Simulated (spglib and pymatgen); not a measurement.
Space group Fd-3m, origin choice 1 (No. 227); a = b = c = 11.640 Å, α = β = γ = 90.00°

```
atom  site  symmetry       x       y       z
----  ----  --------  ------  ------  ------
Nb     16c      .-3m  0.1250  0.1250  0.1250
Nb     48f      2.mm  0.0000  0.0000  0.3140
Co     32e       .3m  0.3288  0.3288  0.3288
N      16d      .-3m  0.6250  0.6250  0.6250
```

Task: List the spots of the zero-order Laue zone for the beam along [112].

Result: one of each Friedel pair, out to 0.51 1/Å (kinematic intensities, thin crystal, no double diffraction; above 0.5 % of the strongest):

| hkl | g (1/Å) | d (Å) | I (%) |
|---|---|---|---|
| 2 2 -2 | 0.298 | 3.360 | 6.5 |
| 3 3 -3 | 0.446 | 2.240 | 100 |
| 4 -4 0 | 0.486 | 2.058 | 76 |
| 5 1 -3 | 0.508 | 1.967 | 1.3 |
| 5 -3 -1 | 0.508 | 1.967 | 1.3 |
| 3 -5 1 | 0.508 | 1.967 | 1.3 |
| 1 5 -3 | 0.508 | 1.967 | 1.3 |

Coordinates from mp-1193905 of the Materials Project (computed, not measured). Worked out with spglib and pymatgen to 0.01 Å.
